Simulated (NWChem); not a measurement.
System meant: C$_{3}$H$_{3}$NOSi; SMILES N#CC1=CO[SiH2]1

The following NWChem deck was run.

```
start job
memory heap 200 mb stack 900 mb global 1100 mb
geometry units angstroms noautoz
  N      0.140759    -3.010432     0.000000
  C      0.011298    -1.855303     0.000000
  C     -0.104677    -0.455262     0.000000
  C     -1.202800     0.353361     0.000000
  O     -0.844373     1.655202     0.000000
  Si     0.834038     1.144996     0.000000
  H     -2.273744     0.115383     0.000000
  H      1.538898     1.583079    -1.230312
  H      1.538898     1.583079     1.230312
end
basis spherical
  N library def2-svp
  C library def2-svp
  O library def2-svp
  Si library def2-svp
  H library def2-svp
end
dft
  odft
  mult 2
  xc b3lyp
  iterations 150
  mulliken
end
task dft energy
```

End of the output:

```
 Summary of "ao basis" -> "" (spherical)
 ------------------------------------------------------------------------------
       Tag                 Description            Shells   Functions and Types
 ---------------- ------------------------------  ------  ---------------------
 N                          def2-svp                 6       14   3s2p1d
 C                          def2-svp                 6       14   3s2p1d
 O                          def2-svp                 6       14   3s2p1d
 Si                         def2-svp                 8       18   4s3p1d
 H                          def2-svp                 3        5   2s1p

                                 NWChem DFT Module
                                 -----------------

 Summary of "ao basis" -> "ao basis" (spherical)
 ------------------------------------------------------------------------------
       Tag                 Description            Shells   Functions and Types
 ---------------- ------------------------------  ------  ---------------------
 N                          def2-svp                 6       14   3s2p1d
 C                          def2-svp                 6       14   3s2p1d
 O                          def2-svp                 6       14   3s2p1d
 Si                         def2-svp                 8       18   4s3p1d
 H                          def2-svp                 3        5   2s1p

      Symmetry analysis of basis
      --------------------------

        a'         72
        a"         31

  number of electrons :                   50
  multiplicity        :                    2
 ------------------------------------------------------------------------
  no. of electrons and multiplicity not compatible                  50
 ------------------------------------------------------------------------
 ------------------------------------------------------------------------
  current input line :
    28: task dft energy
 ------------------------------------------------------------------------
 ------------------------------------------------------------------------
 There is an error in the input file
 ------------------------------------------------------------------------
 For more information see the NWChem manual at https://nwchemgit.github.io

0: no. of electrons and multiplicity not compatible:Received an Error in Communication
```

Task: What is wrong, and how is it mended?

Result: The input was rejected before any calculation. Cause: the multiplicity doesn't fit the number of electrons (an even count wants an odd multiplicity, and the reverse). This input runs:
```
start job
memory heap 200 mb stack 900 mb global 1100 mb
geometry units angstroms noautoz
  N      0.140759    -3.010432     0.000000
  C      0.011298    -1.855303     0.000000
  C     -0.104677    -0.455262     0.000000
  C     -1.202800     0.353361     0.000000
  O     -0.844373     1.655202     0.000000
  Si     0.834038     1.144996     0.000000
  H     -2.273744     0.115383     0.000000
  H      1.538898     1.583079    -1.230312
  H      1.538898     1.583079     1.230312
end
basis spherical
  N library def2-svp
  C library def2-svp
  O library def2-svp
  Si library def2-svp
  H library def2-svp
end
dft
  xc b3lyp
  iterations 150
  mulliken
end
task dft energy
```
It converges to -535.29594 Ha (B3LYP/def2-SVP).
